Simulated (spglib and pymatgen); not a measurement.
Ba2CoF6 in I4/mmm

Space group I4/mmm (No. 139); a = b = 4.1153 Å, c = 17.0148 Å, α = β = γ = 90.00°

```json
[
 {"atom": "Ba", "site": "4e", "symmetry": "4mm", "x": "0.0000", "y": "0.0000", "z": "0.1537"},
 {"atom": "Co", "site": "2b", "symmetry": "4/mmm", "x": "0.0000", "y": "0.0000", "z": "0.5000"},
 {"atom": "F", "site": "4e", "symmetry": "4mm", "x": "0.0000", "y": "0.0000", "z": "0.3799"},
 {"atom": "F", "site": "4d", "symmetry": "-4m2", "x": "0.0000", "y": "0.5000", "z": "0.2500"},
 {"atom": "F", "site": "4c", "symmetry": "mmm.", "x": "0.0000", "y": "0.5000", "z": "0.0000"}
]
```

In the conventional cell, repeated periodically, the F atom at (0.0000, 0.5000, 0.0000) of the first cell is replaced by Sc; no atom relaxes.

Q: What space group results, and how do the sites split?

A: Orthorhombic, point group mmm (order 8, from 16), Pearson symbol oP18. Geometry alone; nothing is said of energy. Sites in one of the equivalent settings:

Space group Pmmm (No. 47); a = b = 4.115 Å, c = 17.015 Å, α = β = γ = 90.00°

| atom | site | symmetry | x | y | z |
|---|---|---|---|---|---|
| Ba | 2q | mm2 | 0.0000 | 0.0000 | 0.1537 |
| Ba | 2t | mm2 | 0.5000 | 0.5000 | 0.3463 |
| Co | 1f | mmm | 0.5000 | 0.5000 | 0.0000 |
| F | 2t | mm2 | 0.5000 | 0.5000 | 0.1201 |
| F | 2q | mm2 | 0.0000 | 0.0000 | 0.3799 |
| F | 2s | mm2 | 0.5000 | 0.0000 | 0.2500 |
| F | 2r | mm2 | 0.0000 | 0.5000 | 0.2500 |
| Sc | 1e | mmm | 0.0000 | 0.5000 | 0.0000 |
| F | 1b | mmm | 0.5000 | 0.0000 | 0.0000 |
| Co | 1c | mmm | 0.0000 | 0.0000 | 0.5000 |
| F | 1d | mmm | 0.5000 | 0.0000 | 0.5000 |
| F | 1g | mmm | 0.0000 | 0.5000 | 0.5000 |

Coordinates from mp-555162 of the Materials Project (computed, not measured). (spglib and pymatgen; tolerance 0.01 Å.)
